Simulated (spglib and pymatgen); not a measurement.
Simulated powder pattern, Cu Kα1, λ = 1.54056 Å (kinematic, ideal powder, no thermal factors, no anomalous dispersion; the 14 strongest lines at most, above 1 %, up to 2θ = 90°):

```csv
2θ (°),I/Imax (%)
21.35,22
30.37,100
37.42,1.1
43.49,30
48.93,10
53.96,42
63.19,19
67.51,4.8
71.71,18
79.83,6.3
83.80,2.2
87.74,23
```

To which candidate does the pattern belong?
A) Sr3Ta2ZnO9, P-3m1 (No. 164), a = b = 5.7253 Å, c = 7.0741 Å, α = β = 90.00°, γ = 120.00°
B) Sr3MgTa2O9, P-3m1 (No. 164), a = b = 5.7203 Å, c = 7.0327 Å, α = β = 90.00°, γ = 120.00°
C) Sr2LuTaO6, Fm-3m (No. 225), a = b = c = 8.3173 Å, α = β = γ = 90.00°
D) SrTaNO2, I4/mcm (No. 140), a = b = 5.6765 Å, c = 8.2526 Å, α = β = γ = 90.00°

C, Sr2LuTaO6, Fm-3m (No. 225), a = b = c = 8.3173 Å, α = β = γ = 90.00°

Other candidates: Sr3MgTa2O9, DFT-relaxed, Materials Project mp-1103508; SrTaNO2, DFT-relaxed, Materials Project mp-552454; Sr3Ta2ZnO9, DFT-relaxed, Materials Project mp-1103389.

Coordinates from mp-1205553 of the Materials Project (computed, not measured). Analysis: spglib and pymatgen, 0.01 Å.
